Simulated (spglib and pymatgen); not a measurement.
```cif
data_Au14Cs2Rb4
_chemical_formula_sum 'Cs2 Rb4 Au14'
_space_group_name_H-M_alt 'Amm2'
_space_group_IT_number 38
_space_group_name_Hall 'A 2 -2'
_cell_length_a 7.30350
_cell_length_b 5.68754
_cell_length_c 13.49751
_cell_angle_alpha 90.000
_cell_angle_beta 90.000
_cell_angle_gamma 90.000
loop_
_space_group_symop_operation_xyz
  'x, y, z'
  '-x, -y, z'
  '-x, y, z'
  'x, -y, z'
  'x, y+1/2, z+1/2'
  '-x, -y+1/2, z+1/2'
  '-x, y+1/2, z+1/2'
  'x, -y+1/2, z+1/2'
loop_
_atom_site_label
_atom_site_type_symbol
_atom_site_symmetry_multiplicity
_atom_site_Wyckoff_symbol
_atom_site_fract_x
_atom_site_fract_y
_atom_site_fract_z
_atom_site_occupancy
Cs1 Cs 2 b 0.50000 0.50000 0.16320 1
Rb1 Rb 2 a 0.00000 0.00000 0.50018 1
Rb2 Rb 2 b 0.50000 0.50000 0.83859 1
Au1 Au 4 c 0.19583 0.00000 0.10751 1
Au2 Au 4 c 0.19511 0.00000 0.89190 1
Au3 Au 4 d 0.00000 0.24867 0.25052 1
Au4 Au 2 b 0.50000 0.50000 0.49817 1
```

**Question.** Do the factor-group analysis of the Γ-point phonons.

**Answer.** Point group mm2, 10 atoms in the primitive cell, 30 modes. Γ = 10A1 + 3A2 + 9B1 + 8B2. Acoustic: A1 + B1 + B2. IR active: 9A1 + 8B1 + 7B2. Raman active: 9A1 + 3A2 + 8B1 + 7B2. Silent: none. (Labels as in phonopy's character tables, standard setting.)

The structure is the DFT-relaxed one (GGA, GGA+U or r2SCAN) of Materials Project entry mp-1228855. Worked out with spglib and pymatgen to 0.01 Å.
